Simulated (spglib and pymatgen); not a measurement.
Simulated powder pattern, Co Kα, λ = 1.79026 Å (kinematic, ideal powder, no thermal factors, no anomalous dispersion; the 14 strongest lines at most, above 1 %, up to 2θ = 90°):

```
2θ (°)  I/Imax (%)
------  ----------
18.92           29
23.96           51
27.66           29
31.84           71
34.78           51
35.80          100
36.86           21
37.24           22
52.33           32
54.91           28
59.90           21
60.02           52
60.93           19
64.81           26
```

**Question.** Pick the candidate that matches the pattern.
(A) IrS2, Pnma (No. 62), a = 19.9627 Å, b = 3.5857 Å, c = 5.6625 Å, α = β = γ = 90.00°
(B) La2Ir7, R-3m, hexagonal axes (No. 166), a = b = 5.4294 Å, c = 39.5287 Å, α = β = 90.00°, γ = 120.00°
(C) Sb2S3, Pmn2₁ (No. 31), a = 3.8774 Å, b = 12.2011 Å, c = 11.2143 Å, α = β = γ = 90.00°
(D) La7Ir3, P6₃mc (No. 186), a = b = 10.2837 Å, c = 6.4799 Å, α = β = 90.00°, γ = 120.00°

**Answer.** A, IrS2, Pnma (No. 62), a = 19.9627 Å, b = 3.5857 Å, c = 5.6625 Å, α = β = γ = 90.00°

Other candidates: La7Ir3, DFT-relaxed, Materials Project mp-1105837; Sb2S3, DFT-relaxed, Materials Project mp-1189633; La2Ir7, DFT-relaxed, Materials Project mp-1190236.

Coordinates from mp-2833 of the Materials Project (computed, not measured). By spglib and pymatgen, symprec 0.01 Å.
